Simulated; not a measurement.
Dissociation curve of PH, triplet.

- MRCISD+Q = FIC MRCISD+Q on CASSCF(6,5)/cc-pVTZ, frozen core
- UCCSD = CCSD on UHF/cc-pVTZ, frozen core
- NEVPT2 = SC NEVPT2 on CASSCF(6,5)/cc-pVTZ, frozen core run with an electronic-structure code
- FCI = full CI/cc-pVTZ, frozen core

Energies relative to the lowest point of each curve between 1.20 and 1.74 Å, where full CI is lowest, in kcal/mol:

```json
[
 {"R / Å": "0.99", "MRCISD+Q": "100.1", "UCCSD": "99.2", "NEVPT2": "101.6"},
 {"R / Å": "1.08", "MRCISD+Q": "52.9", "UCCSD": "52.1", "NEVPT2": "54.3"},
 {"R / Å": "1.20", "MRCISD+Q": "18.4", "UCCSD": "17.7", "NEVPT2": "19.5"},
 {"R / Å": "1.27", "MRCISD+Q": "8.0", "UCCSD": "7.4", "NEVPT2": "9.0"},
 {"R / Å": "1.34", "MRCISD+Q": "2.4", "UCCSD": "2.0", "NEVPT2": "3.1"},
 {"R / Å": "1.50", "MRCISD+Q": "1.0", "UCCSD": "1.1", "NEVPT2": "0.9"},
 {"R / Å": "1.74", "MRCISD+Q": "13.6", "UCCSD": "14.1", "NEVPT2": "13.0"},
 {"R / Å": "1.86", "MRCISD+Q": "21.9", "UCCSD": "22.7", "NEVPT2": "21.0"},
 {"R / Å": "2.69", "MRCISD+Q": "62.5", "UCCSD": "64.5", "NEVPT2": "59.7"},
 {"R / Å": "3.05", "MRCISD+Q": "67.3", "UCCSD": "68.0", "NEVPT2": "64.2"},
 {"R / Å": "3.96", "MRCISD+Q": "69.7", "UCCSD": "69.4", "NEVPT2": "66.4"},
 {"R / Å": "4.65", "MRCISD+Q": "69.9", "UCCSD": "69.5", "NEVPT2": "66.6"}
]
```

Q: What does FCI give at the same points?

A: 0.99: 99.6; 1.08: 52.4; 1.20: 17.9; 1.27: 7.6; 1.34: 2.1; 1.50: 1.0; 1.74: 13.5; 1.86: 21.8; 2.69: 62.5; 3.05: 67.5; 3.96: 70.0; 4.65: 70.2 (kcal/mol).

The unrestricted determinant behind UCCSD is spin-contaminated at 2.03 to 4.65 Å (<S²> up to 3.0, against 2.00 for a pure triplet).
